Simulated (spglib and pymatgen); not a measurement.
```cif
data_Co4Si8Tm4
_chemical_formula_sum 'Tm4 Co4 Si8'
_space_group_name_H-M_alt 'Cmcm'
_space_group_IT_number 63
_space_group_name_Hall '-C 2c 2'
_cell_length_a 3.95951
_cell_length_b 16.19627
_cell_length_c 3.95370
_cell_angle_alpha 90.000
_cell_angle_beta 90.000
_cell_angle_gamma 90.000
loop_
_atom_site_label
_atom_site_type_symbol
_atom_site_symmetry_multiplicity
_atom_site_Wyckoff_symbol
_atom_site_fract_x
_atom_site_fract_y
_atom_site_fract_z
_atom_site_occupancy
Tm1 Tm 4 c 0.00000 0.39309 0.25000 1
Co1 Co 4 c 0.00000 0.17802 0.25000 1
Si1 Si 4 c 0.00000 0.04177 0.25000 1
Si2 Si 4 c 0.00000 0.24968 0.75000 1
```

Question: Decompose the zone-centre vibrations into irreducible representations and say which are IR or Raman active.

Answer: Point group mmm, 8 atoms in the primitive cell, 24 modes. Γ = 4Ag + 4B1g + 4B3g + 4B1u + 4B2u + 4B3u. Acoustic: B1u + B2u + B3u. IR active: 3B1u + 3B2u + 3B3u. Raman active: 4Ag + 4B1g + 4B3g. Silent: none. (Labels as in phonopy's character tables, standard setting.)

Structure: Materials Project mp-1025408, relaxed with DFT. Analysis: spglib and pymatgen, 0.01 Å.
